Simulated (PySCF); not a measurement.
Gas-phase reaction: 2 trisilylamine + 2 NH2 = 4 NH + 3 Si2H6

Energies from PySCF, thermal terms from the rigid-rotor harmonic-oscillator model, ideal gas at 1 bar. † marks an energy on the PBE0/def2-TZVP geometry and frequencies; other levels use their own. MP2 freezes the core. Open shells (unrestricted): NH2 (multiplicity 2), NH (multiplicity 3); the rest are closed-shell singlets. MP2 isn't extrapolated to the basis-set limit.

```csv
level,"ΔH°(298 K), kJ"
BLYP/def2-TZVP†,1342
HF/def2-TZVP†,924
M06-2X/def2-TZVP†,[?]
MP2/def2-SVP†,1380
MP2/def2-TZVPP†,1503
PBE/def2-SVP,1358
PBE/def2-TZVP†,1386
r2SCAN/def2-TZVP†,[?]
LDA/def2-TZVP†,[?]
ωB97X-V/def2-TZVP†,[?]
```

What belongs in the gaps?


- M06-2X/def2-TZVP†, ΔH°(298 K), kJ: 1471
- r2SCAN/def2-TZVP†, ΔH°(298 K), kJ: 1389
- LDA/def2-TZVP†, ΔH°(298 K), kJ: 1656
- ωB97X-V/def2-TZVP†, ΔH°(298 K), kJ: 1428
